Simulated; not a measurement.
These are PBE-D3(BJ)/def2-SVP in values and carry that method's errors. No frequencies were computed at this level.

Input for the program:
```yaml
crystal:
  periodic: [false, false, false]
  atoms:
    - { symbol: B, position_ang: [-2.360406, 2.163272, -0.169754] }
    - { symbol: C, position_ang: [-1.24521, 1.103713, -0.0695] }
    - { symbol: C, position_ang: [0.081149, 1.484017, 0.056794] }
    - { symbol: C, position_ang: [1.112109, 0.532082, 0.14152] }
    - { symbol: C, position_ang: [2.476511, 0.863154, 0.269847] }
    - { symbol: C, position_ang: [3.41989, -0.123231, 0.342722] }
    - { symbol: C, position_ang: [3.042333, -1.475756, 0.290545] }
    - { symbol: C, position_ang: [1.727527, -1.831009, 0.167582] }
    - { symbol: C, position_ang: [0.731296, -0.836512, 0.090951] }
    - { symbol: N, position_ang: [-0.557954, -1.20792, -0.027069] }
    - { symbol: C, position_ang: [-1.504085, -0.305234, -0.103369] }
    - { symbol: Si, position_ang: [-3.222177, -1.093318, -0.25728] }
    - { symbol: H, position_ang: [-2.074282, 3.297191, -0.121685] }
    - { symbol: H, position_ang: [-3.47885, 1.849686, -0.2947] }
    - { symbol: H, position_ang: [0.341976, 2.534789, 0.090555] }
    - { symbol: H, position_ang: [2.757681, 1.906503, 0.308732] }
    - { symbol: H, position_ang: [4.46552, 0.129642, 0.440961] }
    - { symbol: H, position_ang: [3.806837, -2.23693, 0.34937] }
    - { symbol: H, position_ang: [1.418545, -2.863859, 0.126328] }
    - { symbol: H, position_ang: [-3.843939, -0.684131, -1.520289] }
    - { symbol: H, position_ang: [-3.029185, -2.539351, -0.22838] }
    - { symbol: H, position_ang: [-4.065281, -0.666796, 0.863866] }
basis:
  gaussian: { orbitals: def2-svp }
hamiltonian:
  xc: pbe
  dispersion: d3bj
relax:
  max_steps: 150
```

Output:

```
Functional definition: PBE
2524 factors; their error is unknown
mean field evaluation 1: about -19495.1232 eV, gradient 6.9e1 eV
mean field evaluation 2: about -19482.6630 eV, gradient 9.7e1 eV
mean field evaluation 4: about -19508.3513 eV, gradient 1.6e1 eV
mean field evaluation 8: about -19508.9799 eV, gradient 2.7e-1 eV
mean field evaluation 16: about -19508.8103 eV, gradient 2.0e-3 eV
mean field -19508.81029799 eV, -716.9355549046 hartree, gradient 5.8e-5 eV, S^2 0.000000; 0 other end points of the search recorded, 0 dependent functions left out
reference -19508.81034740 eV, -716.9355567204 hartree; 45, 45 occupied and 177, 177 virtual orbitals, 2524 factors
relax step   1: F+E_penalty+E_count = -19509.56105986 eV  Δ(F+E_penalty+E_count) = +0.000e0 eV  max|allowed force component| = 1.243e0 eV/Å  Δτ_max = 0.0000 Å  (34 SCF iters, accepted)
these checks for a lower state are left out or cut short: starts, cluster_reference, orbital_swaps, neighbouring_geometries, increment
2524 factors; their error is unknown
mean field -19509.04154329 eV, -716.9440530127 hartree, gradient 1.5e-5 eV, S^2 0.000000; 0 other end points of the search recorded, 0 dependent functions left out
reference -19509.04159336 eV, -716.9440548527 hartree; 45, 45 occupied and 177, 177 virtual orbitals, 2524 factors
relax step   2: F+E_penalty+E_count = -19509.78631149 eV  Δ(F+E_penalty+E_count) = -2.253e-1 eV  max|allowed force component| = 4.514e-1 eV/Å  Δτ_max = 0.0798 Å  (34 SCF iters, accepted)
these checks for a lower state are left out or cut short: starts, cluster_reference, orbital_swaps, neighbouring_geometries, increment
2524 factors; their error is unknown
mean field evaluation 32: about -19509.0648 eV, gradient 5.2e-1 eV
mean field -19509.06542650 eV, -716.9449307042 hartree, gradient 1.5e-5 eV, S^2 0.000000; 0 other end points of the search recorded, 0 dependent functions left out
reference -19509.06547676 eV, -716.9449325513 hartree; 45, 45 occupied and 177, 177 virtual orbitals, 2524 factors
relax step   3: F+E_penalty+E_count = -19509.80834838 eV  Δ(F+E_penalty+E_count) = -2.204e-2 eV  max|allowed force component| = 7.495e-2 eV/Å  Δτ_max = 0.0382 Å  (35 SCF iters, accepted)
these checks for a lower state are left out or cut short: starts, cluster_reference, orbital_swaps, neighbouring_geometries, increment
2524 factors; their error is unknown
mean field -19509.06591227 eV, -716.9449485561 hartree, gradient 1.7e-5 eV, S^2 0.000000; 0 other end points of the search recorded, 0 dependent functions left out
reference -19509.06596253 eV, -716.9449504032 hartree; 45, 45 occupied and 177, 177 virtual orbitals, 2524 factors
relax step   4: F+E_penalty+E_count = -19509.80887173 eV  Δ(F+E_penalty+E_count) = -5.234e-4 eV  max|allowed force component| = 2.869e-2 eV/Å  Δτ_max = 0.0160 Å  (35 SCF iters, accepted)
these checks for a lower state are left out or cut short: starts, cluster_reference, orbital_swaps, neighbouring_geometries, increment
2524 factors; their error is unknown
mean field -19509.06585442 eV, -716.9449464302 hartree, gradient 1.6e-5 eV, S^2 0.000000; 0 other end points of the search recorded, 0 dependent functions left out
reference -19509.06590467 eV, -716.9449482769 hartree; 45, 45 occupied and 177, 177 virtual orbitals, 2524 factors
relax step   5: F+E_penalty+E_count = -19509.80901751 eV  Δ(F+E_penalty+E_count) = -1.458e-4 eV  max|allowed force component| = 3.030e-2 eV/Å  Δτ_max = 0.0155 Å  (35 SCF iters, accepted)
these checks for a lower state are left out or cut short: starts, cluster_reference, orbital_swaps, neighbouring_geometries, increment
2524 factors; their error is unknown
mean field -19509.06590812 eV, -716.9449484037 hartree, gradient 1.7e-5 eV, S^2 0.000000; 0 other end points of the search recorded, 0 dependent functions left out
reference -19509.06595837 eV, -716.9449502503 hartree; 45, 45 occupied and 177, 177 virtual orbitals, 2524 factors
relax step   6: F+E_penalty+E_count = -19509.80910468 eV  Δ(F+E_penalty+E_count) = -8.717e-5 eV  max|allowed force component| = 3.963e-3 eV/Å  Δτ_max = 0.0071 Å  (36 SCF iters, accepted)
2524 factors; their error is unknown
mean field evaluation 64: about -19509.0659 eV, gradient 1.7e-5 eV
mean field -19509.06590812 eV, -716.9449484037 hartree, gradient 1.7e-5 eV, S^2 0.000000; 1 other end points of the search recorded, 0 dependent functions left out
reference -19509.06595837 eV, -716.9449502503 hartree; 45, 45 occupied and 177, 177 virtual orbitals, 2524 factors
Total energy: -19509.80915493 eV, -716.9722622201 hartree
Atom 0 at    -2.371080     2.139358    -0.165312 Å, force    -0.001264    -0.001541    -0.000440 eV/Å
Atom 1 at    -1.250683     1.085304    -0.069123 Å, force     0.002096     0.001091    -0.000384 eV/Å
Atom 2 at     0.086692     1.486286     0.055203 Å, force     0.000025    -0.002037    -0.000222 eV/Å
Atom 3 at     1.132133     0.532166     0.141264 Å, force     0.001677     0.000964     0.000089 eV/Å
Atom 4 at     2.508237     0.881370     0.268034 Å, force    -0.000915    -0.000517    -0.000628 eV/Å
Atom 5 at     3.476096    -0.109050     0.345770 Å, force    -0.000232    -0.000728     0.000412 eV/Å
Atom 6 at     3.102318    -1.480702     0.299532 Å, force     0.000225     0.001139    -0.000343 eV/Å
Atom 7 at     1.769730    -1.850912     0.176671 Å, force    -0.001289     0.000312     0.000553 eV/Å
Atom 8 at     0.752245    -0.859050     0.094813 Å, force     0.002601     0.000198     0.001754 eV/Å
Atom 9 at    -0.550858    -1.262944    -0.024650 Å, force    -0.000904    -0.000284    -0.002055 eV/Å
Atom 10 at    -1.509173    -0.344491    -0.103231 Å, force     0.001098     0.003832     0.000828 eV/Å
Atom 11 at    -3.277090    -1.063306    -0.266719 Å, force    -0.002398    -0.003963     0.001045 eV/Å
Atom 12 at    -2.090917     3.323770    -0.128239 Å, force     0.000446    -0.000153    -0.000297 eV/Å
Atom 13 at    -3.537129     1.811096    -0.279303 Å, force    -0.000316     0.001356     0.000621 eV/Å
Atom 14 at     0.335038     2.560742     0.086381 Å, force    -0.000550     0.000092     0.000107 eV/Å
Atom 15 at     2.786190     1.946644     0.302664 Å, force    -0.000283    -0.000058    -0.000065 eV/Å
Atom 16 at     4.537926     0.162234     0.443591 Å, force     0.000232     0.000037    -0.000019 eV/Å
Atom 17 at     3.882263    -2.254919     0.362333 Å, force    -0.000122    -0.000500    -0.000190 eV/Å
Atom 18 at     1.454598    -2.903583     0.138756 Å, force     0.000437    -0.000081     0.000397 eV/Å
Atom 19 at    -3.924083    -0.621233    -1.552084 Å, force    -0.000151     0.000429    -0.000570 eV/Å
Atom 20 at    -3.162022    -2.558682    -0.255124 Å, force    -0.000471     0.001044    -0.000850 eV/Å
Atom 21 at    -4.150427    -0.620096     0.876519 Å, force     0.000059    -0.000631     0.000259 eV/Å
Dipole moment:     0.660766     0.149322     0.060637 e Å
```

Cost: roughly 80 core-seconds.
